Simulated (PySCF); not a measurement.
Gas-phase reaction: 2 Si(OH)₄ ⇌ Si₂O(OH)₆ + H₂O

Computed with PySCF and rigid-rotor harmonic-oscillator thermochemistry at 1 bar. † marks an energy on the PBE0/def2-TZVP geometry and frequencies; other levels use their own. MP2 freezes the core. 6-31G* has spherical d functions here. All species are closed-shell singlets. B3LYP is the form with VWN-RPA correlation. Si₂O(OH)₆: computed as isolated molecules; such fragments, hydroxides, amides, oligomers or adducts are transient or little studied in the gas. MP2 isn't extrapolated to the basis-set limit.

PBE0/def2-TZVP gives ΔH°(298 K) = -16 kJ.

Q: What do B3LYP/6-31G*, MP2/def2-SVP†, MP2/def2-TZVPP† give?

A: B3LYP/6-31G*: -20 kJ; MP2/def2-SVP†: -32 kJ; MP2/def2-TZVPP†: -25 kJ. For scale, ΔH°(298 K) is -16 kJ at this level, -24 kJ at ωB97M-V/def2-TZVP†, and runs from -33 to -10 kJ over the 18 levels computed († marks an energy on the PBE0/def2-TZVP geometry).
